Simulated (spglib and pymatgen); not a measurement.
```yaml
crystal:
  lattice:
    - [4.65064, -3.31524, 0.00000]
    - [4.65064, 3.31524, 0.00000]
    - [-3.67685, 0.00000, 7.03130]
  atoms:
    - { symbol: Co, position: [0.50000, 0.50000, 0.00000] }
    - { symbol: Co, position: [0.80820, 0.80820, 0.81950] }
    - { symbol: Co, position: [0.19180, 0.19180, 0.18050] }
    - { symbol: C, position: [0.54300, 0.54300, 0.43590] }
    - { symbol: C, position: [0.45700, 0.45700, 0.56410] }
    - { symbol: Se, position: [0.84085, 0.84085, 0.25770] }
    - { symbol: Se, position: [0.15915, 0.15915, 0.74230] }
    - { symbol: O, position: [0.30390, 0.30390, 0.48140] }
    - { symbol: O, position: [0.69610, 0.69610, 0.51860] }
    - { symbol: O, position: [0.05880, 0.05880, 0.87850] }
    - { symbol: O, position: [0.94120, 0.94120, 0.12150] }
    - { symbol: O, position: [0.55085, 0.55085, 0.74310] }
    - { symbol: O, position: [0.44915, 0.44915, 0.25690] }
    - { symbol: O, position: [0.50615, 0.88295, 0.15250] }
    - { symbol: O, position: [0.49385, 0.11705, 0.84750] }
    - { symbol: O, position: [0.11705, 0.49385, 0.84750] }
    - { symbol: O, position: [0.88295, 0.50615, 0.15250] }
```

Question: Give the reciprocal lattice vectors (with 2π) and the volume of the Brillouin zone.

Answer: rows in 1/Å:
```
 0.6755  -0.9476   0.3532
 0.6755   0.9476   0.3532
 0.0000   0.0000   0.8936
```

Zone volume 1.144 Å⁻³.

Question: How many irreducible k-points remain of a Γ-centred 7×7×5 mesh, with time reversal?

Answer: 72 of 245.

The structure is the DFT-relaxed one (GGA, GGA+U or r2SCAN) of Materials Project entry mp-552260. (spglib and pymatgen; tolerance 0.01 Å.)
